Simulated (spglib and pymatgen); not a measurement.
K$_{4}$Sn(TeSe)$_{2}$: a form to analyse

Consider the following.

```yaml
crystal:
  lattice:
    - [15.24579, 0.00000, 0.00000]
    - [0.00000, 10.83446, 0.00000]
    - [0.00000, 0.00000, 8.56551]
  atoms:
    - { symbol: K, position: [0.50000, 0.50000, 0.50000] }
    - { symbol: K, position: [0.00000, 0.50000, 0.00000] }
    - { symbol: K, position: [0.00000, 0.00000, 0.00000] }
    - { symbol: K, position: [0.50000, 0.00000, 0.50000] }
    - { symbol: K, position: [0.72865, 0.46316, 0.14491] }
    - { symbol: K, position: [0.27135, 0.53684, 0.85509] }
    - { symbol: K, position: [0.77135, 0.53684, 0.64491] }
    - { symbol: K, position: [0.22865, 0.46316, 0.35509] }
    - { symbol: K, position: [0.22865, 0.03684, 0.35509] }
    - { symbol: K, position: [0.77135, 0.96316, 0.64491] }
    - { symbol: K, position: [0.27135, 0.96316, 0.85509] }
    - { symbol: K, position: [0.72865, 0.03684, 0.14491] }
    - { symbol: K, position: [0.56493, 0.75000, 0.98176] }
    - { symbol: K, position: [0.43507, 0.25000, 0.01824] }
    - { symbol: K, position: [0.93507, 0.25000, 0.48176] }
    - { symbol: K, position: [0.06493, 0.75000, 0.51824] }
    - { symbol: Sn, position: [0.16168, 0.25000, 0.73738] }
    - { symbol: Sn, position: [0.83832, 0.75000, 0.26262] }
    - { symbol: Sn, position: [0.33832, 0.75000, 0.23738] }
    - { symbol: Sn, position: [0.66168, 0.25000, 0.76262] }
    - { symbol: Te, position: [0.33411, 0.75000, 0.56404] }
    - { symbol: Te, position: [0.66589, 0.25000, 0.43596] }
    - { symbol: Te, position: [0.16589, 0.25000, 0.06404] }
    - { symbol: Te, position: [0.83411, 0.75000, 0.93596] }
    - { symbol: Te, position: [0.66483, 0.75000, 0.37321] }
    - { symbol: Te, position: [0.33517, 0.25000, 0.62679] }
    - { symbol: Te, position: [0.83517, 0.25000, 0.87321] }
    - { symbol: Te, position: [0.16483, 0.75000, 0.12679] }
    - { symbol: Se, position: [0.58417, 0.44496, 0.85554] }
    - { symbol: Se, position: [0.41583, 0.55504, 0.14446] }
    - { symbol: Se, position: [0.91583, 0.55504, 0.35554] }
    - { symbol: Se, position: [0.08417, 0.44496, 0.64446] }
    - { symbol: Se, position: [0.08417, 0.05504, 0.64446] }
    - { symbol: Se, position: [0.91583, 0.94496, 0.35554] }
    - { symbol: Se, position: [0.41583, 0.94496, 0.14446] }
    - { symbol: Se, position: [0.58417, 0.05504, 0.85554] }
```

Problem. Find the space group, the conventional cell and the occupied Wyckoff positions.

Solution. Orthorhombic, point group mmm, Pearson symbol oP36; the primitive cell holds 36 atoms. Sites, in one of the equivalent choices of origin:

Space group Pnma (No. 62); a = 15.246 Å, b = 10.834 Å, c = 8.566 Å, α = β = γ = 90.00°

```tsv
atom	site	symmetry	x	y	z
K	4a	-1	0.0000	0.0000	0.0000
K	8d	1	0.2287	0.0368	0.3551
K	4c	.m.	0.4351	0.2500	0.0182
Sn	4c	.m.	0.1617	0.2500	0.7374
Te	4c	.m.	0.1659	0.2500	0.0640
Te	4c	.m.	0.1648	0.7500	0.1268
Se	8d	1	0.0842	0.0550	0.6445
```

Structure: Materials Project mp-569427, relaxed with DFT. (spglib and pymatgen; tolerance 0.01 Å.)
